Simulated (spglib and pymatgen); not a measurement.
Space group I4₁/a, origin choice 1 (No. 88); a = 5.2560 Å, b = 5.2560 Å, c = 11.3487 Å, α = 90.00°, β = 90.00°, γ = 90.00°

| atom | site | symmetry | x | y | z |
|---|---|---|---|---|---|
| Ca | 4b | -4.. | 0.0000 | 0.0000 | 0.5000 |
| W | 4a | -4.. | 0.0000 | 0.0000 | 0.0000 |
| O | 16f | 1 | 0.2417 | 0.1546 | 0.0864 |

The cell is strained by -3 % along [110]; perpendicular directions and fractional coordinates are kept.

**Question.** Which space group has the crystal after this change?

**Answer.** Monoclinic, point group 2/m (order 4, from 8), Pearson symbol mS24. Sites in one of the equivalent settings:

Space group C2/c (No. 15); a = 7.210 Å, b = 11.349 Å, c = 5.178 Å, α = 90.00°, β = 134.13°, γ = 90.00°

```json
[
 {"atom": "Ca", "site": "4e", "symmetry": "2", "x": "0.0000", "y": "0.1250", "z": "0.2500"},
 {"atom": "W", "site": "4e", "symmetry": "2", "x": "0.0000", "y": "0.6250", "z": "0.2500"},
 {"atom": "O", "site": "8f", "symmetry": "1", "x": "0.2417", "y": "0.4614", "z": "0.1463"},
 {"atom": "O", "site": "8f", "symmetry": "1", "x": "0.3454", "y": "0.2114", "z": "0.3370"}
]
```

Coordinates from mp-19426 of the Materials Project (computed, not measured). (spglib and pymatgen; tolerance 0.01 Å.)
